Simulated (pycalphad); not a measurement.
An equivalent pycalphad script:

```python
from pycalphad import Database, equilibrium, calculate, variables as v
import numpy as np
db = Database('COST507.tdb')
comps = ['MG', 'AL', 'CU', 'VA']
phases = ['ALCU_DELTA', 'ALCU_EPSILON', 'ALCU_ETA', 'ALCU_PRIME', 'ALCU_THETA', 'ALCU_ZETA', 'ALMG_BETA', 'ALMG_EPS', 'ALMG_GAMMA', 'BCC_A2', 'CUMG2', 'FCC_A1', 'GAMMA_D83', 'GAMMA_H', 'HCP_A3', 'LAVES_C15', 'LAVES_C36', 'LIQUID', 'QPHASE', 'SPHASE', 'TAU', 'VPHASE']
eq = equilibrium(db, comps, phases, {v.X('AL'): 0.0255, v.X('CU'): 0.0031, v.T: np.arange(1050, 349, -25), v.P: 101325, v.N: 1}, output=['HM', 'SM'])
```

Source of the numbers: pycalphad with the COST 507 light-alloy database (1999); pressure 1 atm. The data set is of 1999 and partly superseded. Amounts are mole fractions of atoms. Kinetics are ignored, which matters at the lower temperatures.

Results at three of the temperatures:

```
T = 775.00 K, P = 101325 Pa, N = 1 mol of atoms
G = -32885 J/mol, H = 13211 J/mol, S = 59.48 J/(mol K)  (SER reference)
chemical potentials (J/mol): Mg -32426, Al -45712, Cu -71241
phase             fraction      x(Mg)      x(Al)      x(Cu)
HCP_A3              0.9919     0.9766     0.0233   9.16e-05
LAVES_C15           0.0081     0.3355     0.2935     0.3710
```

```
T = 650.00 K, P = 101325 Pa, N = 1 mol of atoms
G = -25772 J/mol, H = 9485 J/mol, S = 54.24 J/(mol K)  (SER reference)
chemical potentials (J/mol): Mg -25387, Al -35355, Cu -67436
phase             fraction      x(Mg)      x(Al)      x(Cu)
HCP_A3              0.9901     0.9778     0.0222   8.02e-06
LAVES_C36           0.0099     0.3336     0.3533     0.3131
```

```
T = 525.00 K, P = 101325 Pa, N = 1 mol of atoms
G = -19365 J/mol, H = 5886 J/mol, S = 48.10 J/(mol K)  (SER reference)
chemical potentials (J/mol): Mg -19035, Al -26092, Cu -67549
phase             fraction      x(Mg)      x(Al)      x(Cu)
HCP_A3              0.9835     0.9814     0.0186   1.05e-07
QPHASE              0.0165     0.3750     0.4375     0.1875
```

Changes of the phase set, refined by bisection:

```tsv
T (K)	phases above	phases below
906.1	LIQUID	HCP_A3 + LIQUID
793.0	HCP_A3 + LIQUID	HCP_A3 + LAVES_C15 + LIQUID
791.3	HCP_A3 + LAVES_C15 + LIQUID	HCP_A3 + LAVES_C15
730.6	HCP_A3 + LAVES_C15	HCP_A3 + LAVES_C15 + LAVES_C36
728.6	HCP_A3 + LAVES_C15 + LAVES_C36	HCP_A3 + LAVES_C36
594.2	HCP_A3 + LAVES_C36	HCP_A3 + LAVES_C36 + QPHASE
577.7	HCP_A3 + LAVES_C36 + QPHASE	HCP_A3 + QPHASE
465.0	HCP_A3 + QPHASE	HCP_A3 + QPHASE + TAU
439.4	HCP_A3 + QPHASE + TAU	HCP_A3 + TAU
381.3	HCP_A3 + TAU	ALMG_GAMMA + HCP_A3 + TAU
```

Database names, with the compositions (at.%) that they take in these runs: LAVES_C15: Cu 37 Mg 34 Al 29; LAVES_C36: Al 34-36 Mg 33 Cu 30-33; QPHASE: Al 44 Mg 38 Cu 19; TAU: Al 48-50 Mg 40 Cu 10-12; ALMG_GAMMA: Mg 59 Al 41. HCP_A3 is hcp.
